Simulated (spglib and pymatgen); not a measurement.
# MnGa₂Ni₉: a form to analyse

Space group P4/mmm (No. 123); a = b = 3.5440 Å, c = 10.5908 Å, α = β = γ = 90.00°

```csv
atom,site,symmetry,x,y,z
Mn,1a,4/mmm,0.0000,0.0000,0.0000
Ga,2g,4mm,0.0000,0.0000,0.3338
Ni,1c,4/mmm,0.5000,0.5000,0.0000
Ni,2h,4mm,0.5000,0.5000,0.3338
Ni,4i,2mm.,0.0000,0.5000,0.1671
Ni,2e,mmm.,0.0000,0.5000,0.5000
```

Question: List the strongest reflections for Mo Kα radiation (λ = 0.71073 Å).

Answer: Simulated powder pattern, Mo Kα, λ = 0.71073 Å (kinematic, ideal powder, no thermal factors, no anomalous dispersion; the 30 strongest lines at most, above 1 %, up to 2θ = 45°):

```json
[
 {"2θ (°)": "20.03", "d (Å)": "2.043", "I/Imax (%)": "100", "hkl": "(113)"},
 {"2θ (°)": "23.14", "d (Å)": "1.772", "I/Imax (%)": "33", "hkl": "(200)"},
 {"2θ (°)": "23.23", "d (Å)": "1.765", "I/Imax (%)": "16", "hkl": "(006)"},
 {"2θ (°)": "32.95", "d (Å)": "1.253", "I/Imax (%)": "10", "hkl": "(220)"},
 {"2θ (°)": "33.02", "d (Å)": "1.251", "I/Imax (%)": "20", "hkl": "(206)"},
 {"2θ (°)": "38.86", "d (Å)": "1.068", "I/Imax (%)": "22", "hkl": "(313)"},
 {"2θ (°)": "38.98", "d (Å)": "1.065", "I/Imax (%)": "11", "hkl": "(119)"},
 {"2θ (°)": "40.71", "d (Å)": "1.022", "I/Imax (%)": "9.2", "hkl": "(226)"}
]
```

The structure is the DFT-relaxed one (GGA, GGA+U or r2SCAN) of Materials Project entry mp-1222110. Analysis: spglib and pymatgen, 0.01 Å.
